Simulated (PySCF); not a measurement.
Gas-phase reaction: ZnH2 + Br2 = ZnBr2 + H2

Computed with PySCF and rigid-rotor harmonic-oscillator thermochemistry at 1 bar. † marks an energy on the PBE0/def2-TZVP geometry and frequencies; other levels use their own. MP2 and CCSD(T) freeze the core. 6-31G* has spherical d functions here. All species are closed-shell singlets. B3LYP is the form with VWN-RPA correlation. Br, Zn: all electrons, no relativistic terms. ZnH2: computed as isolated molecules; such fragments, hydroxides, amides, oligomers or adducts are transient or little studied in the gas. MP2 isn't extrapolated to the basis-set limit; its ΔH°(298 K) is -412.8 kJ in def2-SVP and -379.3 kJ in def2-TZVPP. CCSD(T) isn't extrapolated to the basis-set limit; its ΔH°(298 K) is -389.9 kJ in def2-SVP and -364.7 kJ in def2-TZVPP. The harmonic model lacks anharmonicity and excited electronic states, which grow with temperature; levels with a mode under 35 cm⁻¹ are left out. Soft modes under 120 cm⁻¹ make the harmonic entropy rough for ZnBr2.

```csv
level,"ΔE electronic, kJ","ΔH°(298 K), kJ","ΔS°(298 K), J/K","ΔG°(600 K), kJ"
B3LYP/6-31G*,-392,-387,-15,-379
CCSD(T)/def2-SVP†,-393,-390,-15,-382
HF/6-31G*,-440,-434,-14,-427
MP2/def2-TZVPP†,-382,-379,-15,-372
PBE/def2-TZVP†,-341,-338,-15,-330
PBE0/def2-QZVP†,-366,-363,-15,-355
ωB97M-V/def2-TZVP†,-364,-361,-15,-353
```
ΔH° is lowest at HF/6-31G* and highest at PBE/def2-TZVP†. No reference value is set beside these.
